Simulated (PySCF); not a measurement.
Gas-phase reaction: 3 AlBr3 + 2 AlF2 = 5 AlBr + 4 BrF

Computed with PySCF (xtb for GFN2) and rigid-rotor harmonic-oscillator thermochemistry at 1 bar. † marks an energy on the PBE0/def2-TZVP geometry and frequencies; other levels use their own. MP2 freezes the core. 6-31G* has spherical d functions here. Open shells (unrestricted): AlF2 (multiplicity 2); the rest are closed-shell singlets. GFN2 has no spin-polarisation term. B3LYP is the form with VWN-RPA correlation. Br: all electrons, no relativistic terms. MP2 isn't extrapolated to the basis-set limit; its ΔH°(298 K) is 2468.5 kJ in def2-SVP and 2470.9 kJ in def2-TZVPP. The harmonic model lacks anharmonicity and excited electronic states, which grow with temperature; levels with a mode under 35 cm⁻¹ are left out. Soft modes under 120 cm⁻¹ make the harmonic entropy rough for AlBr3.

ΔH° and ΔS° at 298 K: B3LYP/6-31G* 2153 kJ, 540 J/K; BLYP/def2-TZVP† 2047 kJ, 537 J/K; GFN2-xTB 2653 kJ, 520 J/K; M06-2X/def2-TZVP† 2304 kJ, 537 J/K; MP2/def2-SVP† 2469 kJ, 537 J/K; PBE/def2-SVP 2175 kJ, 535 J/K.

### Question
With the heat capacities included, give log10 K (1 bar) at 600, 1000, 1600, 1800, 2500 K from B3LYP/6-31G*, BLYP/def2-TZVP†, GFN2-xTB, M06-2X/def2-TZVP†, MP2/def2-SVP†, PBE/def2-SVP.

### Answer
```json
[
 {"T (K)": "600", "B3LYP/6-31G*": "-159.3", "BLYP/def2-TZVP†": "-150.3", "GFN2-xTB": "-203.9", "M06-2X/def2-TZVP†": "-172.7", "MP2/def2-SVP†": "-187.0", "PBE/def2-SVP": "-161.6"},
 {"T (K)": "1000", "B3LYP/6-31G*": "-84.7", "BLYP/def2-TZVP†": "-79.4", "GFN2-xTB": "-111.8", "M06-2X/def2-TZVP†": "-92.8", "MP2/def2-SVP†": "-101.4", "PBE/def2-SVP": "-86.1"},
 {"T (K)": "1600", "B3LYP/6-31G*": "-42.9", "BLYP/def2-TZVP†": "-39.7", "GFN2-xTB": "-60.3", "M06-2X/def2-TZVP†": "-48.1", "MP2/def2-SVP†": "-53.5", "PBE/def2-SVP": "-43.9"},
 {"T (K)": "1800", "B3LYP/6-31G*": "-35.2", "BLYP/def2-TZVP†": "-32.4", "GFN2-xTB": "-50.8", "M06-2X/def2-TZVP†": "-39.9", "MP2/def2-SVP†": "-44.6", "PBE/def2-SVP": "-36.2"},
 {"T (K)": "2500", "B3LYP/6-31G*": "-18.1", "BLYP/def2-TZVP†": "-16.1", "GFN2-xTB": "-29.6", "M06-2X/def2-TZVP†": "-21.5", "MP2/def2-SVP†": "-25.0", "PBE/def2-SVP": "-18.9"}
]
```
